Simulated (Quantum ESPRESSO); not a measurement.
## A self-consistent single point of ZrO₂ (Fm-3m, 3 atoms in the cell) with Quantum ESPRESSO

Level of theory: PBE, PseudoDojo stringent norm-conserving (PBE) pseudopotentials (plane waves; Quantum ESPRESSO).

The input file:

```fortran
&CONTROL
   calculation = 'scf',
   prefix = 'ZrO2',
   outdir = './tmp/',
   pseudo_dir = './',
   tprnfor = .true.,
   tstress = .true.,
/
&SYSTEM
   ibrav = 2,
   celldm(1) = 9.809443591,
   nat = 3,
   ntyp = 2,
   ecutwfc = 95,
   occupations = 'smearing',
   smearing = 'gauss',
   degauss = 0.00147,
/
&ELECTRONS
   conv_thr = 1.0e-11,
/
ATOMIC_SPECIES
Zr    91.2240  Zr.upf
O     15.9990  O.upf
ATOMIC_POSITIONS {crystal}
Zr    0.000000000    0.000000000    0.000000000
O     0.250000000    0.250000000    0.250000000
O     0.750000000    0.750000000    0.750000000
K_POINTS {automatic}
11 11 11  0 0 0
```

Log, with long lists cut:

```
     G-vector sticks info
     --------------------
     sticks:   dense  smooth     PW     G-vecs:    dense   smooth      PW
     Sum        1261    1261    367                29603    29603    4693

     bravais-lattice index     =            2
     lattice parameter (alat)  =       9.8094  a.u.
     unit-cell volume          =     235.9789 (a.u.)^3
     number of atoms/cell      =            3
     number of atomic types    =            2
     number of electrons       =        24.00
     number of Kohn-Sham states=           16
     kinetic-energy cutoff     =      95.0000  Ry
     charge density cutoff     =     380.0000  Ry
     scf convergence threshold =      1.0E-11
     mixing beta               =       0.7000
     number of iterations used =            8  plain     mixing
     Exchange-correlation= PBE
                           (   1   4   3   4   0   0   0)

     crystal axes: (cart. coord. in units of alat)
               a(1) = (  -0.500000   0.000000   0.500000 )
               a(2) = (   0.000000   0.500000   0.500000 )
               a(3) = (  -0.500000   0.500000   0.000000 )

     reciprocal axes: (cart. coord. in units 2 pi/alat)
               b(1) = ( -1.000000 -1.000000  1.000000 )
               b(2) = (  1.000000  1.000000  1.000000 )
               b(3) = ( -1.000000  1.000000 -1.000000 )

     ./Zr.upf
     Pseudo is Norm-conserving + core correction, Zval = 12.0
     Using radial grid of 1622 points,  6 beta functions with:

     ./O.upf
     Pseudo is Norm-conserving + core correction, Zval =  6.0
     Using radial grid of  936 points,  5 beta functions with:

     atomic species   valence    mass     pseudopotential
     Zr               12.00    91.22400     Zr( 1.00)
     O                 6.00    15.99900     O ( 1.00)

     48 Sym. Ops., with inversion, found

   Cartesian axes

     site n.     atom                  positions (alat units)
         1        Zr     tau(   1) = (   0.0000000   0.0000000   0.0000000  )
         2        O      tau(   2) = (  -0.2500000   0.2500000   0.2500000  )
         3        O      tau(   3) = (  -0.7500000   0.7500000   0.7500000  )

     number of k points=    56  Gaussian smearing, width (Ry)=  0.0015
                       cart. coord. in units 2pi/alat
        k(    1) = (   0.0000000   0.0000000   0.0000000), wk =   0.0015026
        k(    2) = (  -0.0909091   0.0909091  -0.0909091), wk =   0.0120210
        k(    3) = (  -0.1818182   0.1818182  -0.1818182), wk =   0.0120210
   [... 53 lines left out ...]

     Dense  grid:    29603 G-vectors     FFT dimensions: (  45,  45,  45)

     Initial potential from superposition of free atoms

     starting charge      23.9976, renormalised to      24.0000

     Self-consistent Calculation

     iteration #  1     ecut=    95.00 Ry     beta= 0.70
     Davidson diagonalization with overlap
     ethr =  1.00E-02,  avg # of iterations =  2.2

     total energy              =    -167.40062256 Ry
     estimated scf accuracy    <       1.17155024 Ry

     iteration #  2     ecut=    95.00 Ry     beta= 0.70
     Davidson diagonalization with overlap
     ethr =  4.88E-03,  avg # of iterations =  4.1

     total energy              =    -167.03803112 Ry
     estimated scf accuracy    <       4.22072479 Ry

     iteration #  3     ecut=    95.00 Ry     beta= 0.70
     Davidson diagonalization with overlap
     ethr =  4.88E-03,  avg # of iterations =  3.1

     total energy              =    -167.99019492 Ry
     estimated scf accuracy    <       0.06240821 Ry

   [... 13 blocks of this kind left out ...]

     iteration # 17     ecut=    95.00 Ry     beta= 0.70
     Davidson diagonalization with overlap
     ethr =  3.19E-11,  avg # of iterations =  2.4

     total energy              =    -167.98445052 Ry
     estimated scf accuracy    <          1.9E-11 Ry

     iteration # 18     ecut=    95.00 Ry     beta= 0.70
     Davidson diagonalization with overlap
     ethr =  1.00E-13,  avg # of iterations =  4.7

     End of self-consistent calculation

          k = 0.0000 0.0000 0.0000 (  3695 PWs)   bands (ev):

   -37.0897 -14.9010 -14.9010 -14.9010  -6.5884  -4.2366   6.3924   6.3924
     6.3924  10.7750  10.7750  10.7750  14.4791  14.4791  17.4479  19.9468

          k =-0.0909 0.0909-0.0909 (  3698 PWs)   bands (ev):

   -37.0870 -14.9459 -14.9053 -14.9053  -6.4887  -4.3121   6.4677   6.4677
     6.5967  10.5720  10.6292  10.6292  14.6237  14.6237  17.7305  19.6686

   [... 54 blocks of this kind left out ...]

     the Fermi energy is    12.9673 ev

!    total energy              =    -167.98445052 Ry
     estimated scf accuracy    <          9.2E-12 Ry
     smearing contrib. (-TS)   =      -0.00000000 Ry
     internal energy E=F+TS    =    -167.98445052 Ry

     The total energy is F=E-TS. E is the sum of the following terms:
     one-electron contribution =     -26.48820798 Ry
     hartree contribution      =      27.94699854 Ry
     xc contribution           =     -36.94352048 Ry
     ewald contribution        =    -132.49972060 Ry

     convergence has been achieved in  18 iterations

     Forces acting on atoms (cartesian axes, Ry/au):

     atom    1 type  1   force =     0.00000000    0.00000000    0.00000000
   [... zero for the other atoms too ...]

     Total force =     0.000000     Total SCF correction =     0.000000

          total   stress  (Ry/bohr**3)                   (kbar)     P=      -95.68
  -0.00065041   0.00000000  -0.00000000          -95.68        0.00       -0.00
   0.00000000  -0.00065041   0.00000000            0.00      -95.68        0.00
   0.00000000   0.00000000  -0.00065041            0.00        0.00      -95.68

   JOB DONE.
```

The run converged in 18 iterations.

The starting cell comes from a database of computed structures (which also holds hypothetical and non-ambient phases and stackings), without a prior relaxation at this level. Its lattice was rescaled by a random factor within 2.5 % of one. With a pressure of about -10 GPa the cell is away from its equilibrium volume at this level.

Cost on one core of a shared machine: roughly 2 min.
